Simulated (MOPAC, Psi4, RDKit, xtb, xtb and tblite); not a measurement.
Two geometries of C10H12, SMILES CC/C=C\c1ccccc1, relaxed at GFN2-xTB with one dihedral held; other torsions can differ between them too.

Structure A

```
22

C      3.0856     0.5606     0.1777
C      2.0087    -0.0846    -0.6946
C      1.5082    -1.3540    -0.0812
C      0.2652    -1.5691     0.3231
C     -0.8374    -0.5958     0.2008
C     -1.8198    -0.7688    -0.7685
C     -2.8487     0.1466    -0.8959
C     -2.9100     1.2461    -0.0561
C     -1.9358     1.4269     0.9107
C     -0.9037     0.5143     1.0359
H      3.9210    -0.1216     0.3216
H      3.4583     1.4697    -0.2883
H      2.6789     0.8148     1.1539
H      2.4370    -0.3111    -1.6756
H      1.1813     0.6125    -0.8369
H      2.2526    -2.1309     0.0399
H     -0.0112    -2.5320     0.7365
H     -1.7702    -1.6255    -1.4257
H     -3.6046     0.0032    -1.6545
H     -3.7144     1.9600    -0.1558
H     -1.9783     2.2837     1.5678
H     -0.1420     0.6552     1.7894
```

Structure B

```
22

C     -3.6394     0.0692    -0.2819
C     -2.1746     0.3021     0.0777
C     -1.5063    -0.9691     0.4984
C     -0.2099    -1.2824     0.4784
C      0.9554    -0.4734     0.1435
C      0.9543     0.9190     0.0495
C      2.1036     1.6062    -0.2972
C      3.2786     0.9260    -0.5656
C      3.3010    -0.4556    -0.4666
C      2.1566    -1.1422    -0.1147
H     -3.7208    -0.6452    -1.0983
H     -4.1078     1.0003    -0.5933
H     -4.1878    -0.3208     0.5732
H     -1.6541     0.7285    -0.7833
H     -2.1245     1.0302     0.8948
H     -2.1957    -1.7426     0.8153
H      0.0494    -2.2935     0.7737
H      0.0671     1.4791     0.2899
H      2.0805     2.6851    -0.3574
H      4.1716     1.4676    -0.8410
H      4.2149    -0.9975    -0.6640
H      2.1839    -2.2208    -0.0421
```

Q: Which is lower in energy at the level B3LYP-D3(BJ)/def2-SVP // GFN2-xTB run with Psi4 1.11, and by how much?

A: B is lower, by 1.64 kcal/mol (dihedral C3–C4–C5–C6: 105° in A, 15° in B).

E(B) − E(A) in kcal/mol at the other levels, on the same two geometries: GFN2-xTB (xtb and tblite) -0.07; MMFF94 // GFN2-xTB (RDKit) 3.44; B3LYP/def2-SVP // GFN2-xTB (Psi4) -2.08; PBE/def2-SVP // GFN2-xTB (Psi4) -2.40; PBE-D3(BJ)/def2-SVP // GFN2-xTB (Psi4) -2.10; UFF // GFN2-xTB (RDKit) 2.25; PM3, restricted, heats of formation // GFN2-xTB (MOPAC) 1.28; PM7, restricted, heats of formation // GFN2-xTB (MOPAC) 2.39; GFN1-xTB // GFN2-xTB (xtb) 0.12.
